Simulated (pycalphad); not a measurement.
Computed with pycalphad from the COST 507 light-alloy database (1999), at 1 atm. The data set is of 1999 and partly superseded. Phase fractions are per mole of atoms.

**Question.** Give the equilibrium state of Sn-95.5Al (at.%) at 500 K.

**Answer.** FCC_A1, fraction 0.955, with >99.99 Al at.%; BCT_A5, fraction 0.045, with 0.98 Al at.%.

**Question.** Give the equilibrium state of Sn-95.5Al (at.%) at 650 K.

**Answer.** 
```
T = 650.00 K, P = 101325 Pa, N = 1 mol of atoms
G = -23178 J/mol, H = 9849 J/mol, S = 50.81 J/(mol K)  (SER reference)
chemical potentials (J/mol): Sn -40153, Al -22378
phase             fraction      x(Sn)      x(Al)
FCC_A1              0.9507     0.0004     0.9996
LIQUID              0.0493     0.9051     0.0949
```

FCC_A1 is fcc; BCT_A5 is bct (Sn).
